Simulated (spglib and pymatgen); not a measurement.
Space group Cmcm (No. 63); a = 12.8438 Å, b = 12.9520 Å, c = 10.5775 Å, α = β = γ = 90.00°

```csv
atom,site,symmetry,x,y,z
Na,8g,..m,0.1639,0.2455,0.2500
Na,8e,2..,0.3511,0.0000,0.0000
Ge,8g,..m,0.1391,0.0470,0.7500
Ge,8f,m..,0.0000,0.2449,0.5804
S,4c,m2m,0.0000,0.0550,0.2500
S,16h,1,0.3546,0.3516,0.0777
S,4c,m2m,0.0000,0.6542,0.2500
S,8f,m..,0.0000,0.3429,0.0833
S,8g,..m,0.2754,0.0471,0.2500
```

Primitive lattice vectors (Å):
```
 6.4219  -6.4760   0.0000
 6.4219   6.4760   0.0000
 0.0000   0.0000  10.5775
```

Give the reciprocal lattice vectors (with 2π) and the volume of the Brillouin zone.

rows in 1/Å:
```
 0.4892  -0.4851   0.0000
 0.4892   0.4851   0.0000
 0.0000   0.0000   0.5940
```

Zone volume 0.2819 Å⁻³.

How many irreducible k-points remain of a Γ-centred 6×6×4 mesh, with time reversal?

39 of 144.

Structure: Materials Project mp-18568, relaxed with DFT. Analysis: spglib and pymatgen, 0.01 Å.
